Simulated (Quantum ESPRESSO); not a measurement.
Input and output of a self-consistent single point for SiO2 (Cmm2, 6 atoms in the cell) (Quantum ESPRESSO).

Method: PBE, GBRV 1.5 ultrasoft (PBE) pseudopotentials (plane waves; Quantum ESPRESSO).

The change in words: lattice scaled by 0.98; K_POINTS: automatic 4 4 7 0 0 0 → automatic 6 6 9 0 0 0. Reference geometry:
```
CELL_PARAMETERS angstrom
      4.19254     0.00000     0.00000
      0.00000     4.19254     0.00000
      0.00000     0.00000     2.67801
ATOMIC_POSITIONS crystal
  Si 0.00000 0.00000 0.01867
  Si 0.50000 0.50000 0.50000
  O  0.30600 0.30600 0.00000
  O  0.80600 0.19400 0.50000
  O  0.19400 0.80600 0.50000
  O  0.69400 0.69400 0.00000
```

Reference input (self-consistent single point, DFT, PBE, plane waves, GBRV 1.5 ultrasoft (PBE) pseudopotentials): ecutwfc = 40 Ry; ecutrho = 200 Ry; occupations = smearing; smearing = fd; degauss = 0.00147 Ry; potentials = {Si: si_pbe_v1.uspp.F.UPF, O: o_pbe_v1.2.uspp.F.UPF}; K_POINTS = automatic 4 4 7 0 0 0; conv_thr = 1e-09 Ry. This run's input differs from it in these lines:

```diff
@@ -25,5 +25,5 @@
 CELL_PARAMETERS angstrom
-   4.19254000     0.00000000     0.00000000
-   0.00000000     4.19254000     0.00000000
-   0.00000000     0.00000000     2.67801000
+   4.10868900     0.00000000     0.00000000
+   0.00000000     4.10868900     0.00000000
+   0.00000000     0.00000000     2.62445000
 ATOMIC_POSITIONS crystal
@@ -36,3 +36,3 @@
 K_POINTS automatic
-4 4 7  0 0 0
+6 6 9  0 0 0
```

The program printed (abridged):

```
     Self-consistent Calculation

     iteration #  1     ecut=    40.00 Ry     beta= 0.70

     total energy              =    -148.47171737 Ry
     estimated scf accuracy    <       1.16100503 Ry

     iteration #  2     ecut=    40.00 Ry     beta= 0.70

     total energy              =    -148.85174803 Ry
     estimated scf accuracy    <       0.48449958 Ry

     iteration #  3     ecut=    40.00 Ry     beta= 0.70

     total energy              =    -148.92368588 Ry
     estimated scf accuracy    <       0.00632311 Ry

   [... 6 blocks of this kind left out ...]

     iteration # 10     ecut=    40.00 Ry     beta= 0.70

     total energy              =    -148.92677372 Ry
     estimated scf accuracy    <          5.6E-09 Ry

     iteration # 11     ecut=    40.00 Ry     beta= 0.70
     End of self-consistent calculation

     the Fermi energy is    15.7715 ev

!    total energy              =    -148.92677372 Ry
     estimated scf accuracy    <          1.2E-11 Ry
     smearing contrib. (-TS)   =       0.00000000 Ry
     internal energy E=F+TS    =    -148.92677372 Ry

     convergence has been achieved in  11 iterations

     Forces acting on atoms (cartesian axes, Ry/au):

     atom    1 type  1   force =     0.00000000    0.00000000   -0.05563860
     atom    2 type  1   force =     0.00000000    0.00000000   -0.00005987
     atom    3 type  2   force =    -0.01315995   -0.01315995    0.00225777
     atom    4 type  2   force =    -0.01543854    0.01543854    0.02559147
     atom    5 type  2   force =     0.01543854   -0.01543854    0.02559147
     atom    6 type  2   force =     0.01315995    0.01315995    0.00225777

     Total force =     0.077858     Total SCF correction =     0.000004

          total   stress  (Ry/bohr**3)                   (kbar)     P=      306.05
   0.00197197  -0.00002761   0.00000000          290.09       -4.06        0.00
  -0.00002761   0.00197197   0.00000000           -4.06      290.09        0.00
   0.00000000   0.00000000   0.00229748            0.00        0.00      337.97

   JOB DONE.
```

The run converged in 11 iterations. Against the reference run the free energy goes up by 54.0 meV/atom, the pressure goes from 7.85 to 30.60 GPa, the largest force goes from 1.141 to 1.431 eV/Å and the gap on the mesh goes from 5.465 to 6.572 eV.

The starting cell has typed, rounded lattice constants, without a prior relaxation at this level. Its lattice was rescaled by up to half a per cent. One atom was moved a little off its site on purpose. For this run, on top of that: lattice scaled by 0.98. With a pressure of about 31 GPa the cell is away from its equilibrium volume at this level. Forces in this geometry exceed 1 eV/Å.
